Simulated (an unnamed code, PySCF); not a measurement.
Species: C₆H₁₃N (charge 0, singlet). SMILES: NC1CCCCC1
Geometry from a B3LYP-D3(BJ)/def2-TZVP (unnamed code) optimisation:
```
C
H 1 1.1033
N 1 1.4645 2 112.15
H 3 1.0140 1 110.63 2 -59.26
H 3 1.0140 4 107.10 1 -120.65
C 1 1.5276 2 107.49 3 -120.54
H 6 1.0946 1 109.71 2 61.24
H 6 1.0947 7 106.79 1 -116.88
C 1 1.5276 2 107.49 6 -118.91
H 9 1.0946 1 109.71 2 -61.24
H 9 1.0947 10 106.79 1 116.88
C 6 1.5291 7 110.29 8 -119.61
H 12 1.0925 6 110.00 7 59.60
H 12 1.0958 13 106.50 6 118.47
C 9 1.5291 10 110.29 11 119.61
H 15 1.0925 9 110.00 10 -59.60
H 15 1.0958 16 106.50 9 -118.47
C 15 1.5297 16 110.35 17 -118.35
H 18 1.0928 15 110.29 16 60.27
H 18 1.0956 19 106.68 12 -118.37
```

PBE beside other levels, property by property. Correlated levels leave the core frozen unless marked. Open shells are spin-unrestricted. Spin-orbit coupling is left out. No relativistic terms. CBS(X,Y): correlation extrapolated as X^-3; Hartree-Fock from the larger set. The bracket is a focal-point correction in the basis named. Rows marked 298 K are enthalpies with B3LYP-D3(BJ) harmonic zero-point and thermal terms. Enthalpies of formation rest on the atoms' values in the G2/97 table (older ones for B and Si), with no core term in the frozen-core levels. Frequencies are from the unnamed code or PySCF. The coupled-cluster column (unnamed code) is a level with limits of its own: (a) RI-MP2/CBS(aug-cc-pVTZ,aug-cc-pVQZ)+[CCSD(T)-MP2]/aug-cc-pVTZ; (b) RI-MP2/CBS(cc-pVTZ,cc-pVQZ)+[CCSD(T)-MP2]/cc-pVTZ.

```json
[
 {"property": "enthalpy of formation at 298 K by atomisation (kcal/mol)", "PBE/def2-TZVPD (unnamed code)": "-52.2", "r2SCAN-D4/def2-TZVPD (unnamed code + dftd4)": "-22.4", "CAM-B3LYP/def2-TZVPD (unnamed code)": "-22.3", "wB97M-V/def2-TZVPD (unnamed code)": "-26.7", "coupled cluster": "-22.3 (a)", "measured": "-24.9"},
 {"property": "H-N bond dissociation enthalpy, 298 K, to [NH]C1CCCCC1 + H atom (kcal/mol)", "PBE/def2-TZVPD (unnamed code)": "96.0", "r2SCAN-D4/def2-TZVPD (unnamed code + dftd4)": "94.6", "CAM-B3LYP/def2-TZVPD (unnamed code)": "98.3", "wB97M-V/def2-TZVPD (unnamed code)": "100.0", "coupled cluster": "101.7 (b)", "measured": "-"},
 {"property": "C-H bond dissociation enthalpy, 298 K, to NC1C[CH]CCC1 + H atom (kcal/mol)", "PBE/def2-TZVPD (unnamed code)": "93.1", "r2SCAN-D4/def2-TZVPD (unnamed code + dftd4)": "92.4", "CAM-B3LYP/def2-TZVPD (unnamed code)": "96.0", "wB97M-V/def2-TZVPD (unnamed code)": "98.2", "coupled cluster": "99.6 (b)", "measured": "-"},
 {"property": "C-H bond dissociation enthalpy, 298 K, to N[C]1CCCCC1 + H atom (kcal/mol)", "PBE/def2-TZVPD (unnamed code)": "83.1", "r2SCAN-D4/def2-TZVPD (unnamed code + dftd4)": "84.1", "CAM-B3LYP/def2-TZVPD (unnamed code)": "87.1", "wB97M-V/def2-TZVPD (unnamed code)": "89.9", "coupled cluster": "92.2 (b)", "measured": "-"},
 {"property": "C-H bond dissociation enthalpy, 298 K, to NC1[CH]CCCC1 + H atom (kcal/mol)", "PBE/def2-TZVPD (unnamed code)": "94.2", "r2SCAN-D4/def2-TZVPD (unnamed code + dftd4)": "93.7", "CAM-B3LYP/def2-TZVPD (unnamed code)": "97.3", "wB97M-V/def2-TZVPD (unnamed code)": "99.4", "coupled cluster": "100.7 (b)", "measured": "-"}
]
```

Measured values: CRC Handbook, as tabulated in the package chemicals; they hold spin-orbit effects, and any other conformers, which all levels lack, and core correlation, which the frozen-core levels lack. This is an older compilation, not checked against later work.

As the rows show:
- enthalpy of formation at 298 K by atomisation: PBE lies 27.3 kcal/mol below the measured value.
- H-N bond dissociation enthalpy, 298 K, to [NH]C1CCCCC1 + H atom: PBE lies 5.7 kcal/mol below coupled cluster.
- C-H bond dissociation enthalpy, 298 K, to NC1C[CH]CCC1 + H atom: PBE lies 6.5 kcal/mol below coupled cluster.
- C-H bond dissociation enthalpy, 298 K, to N[C]1CCCCC1 + H atom: PBE lies 9.1 kcal/mol below coupled cluster.
- C-H bond dissociation enthalpy, 298 K, to NC1[CH]CCCC1 + H atom: PBE lies 6.5 kcal/mol below coupled cluster.
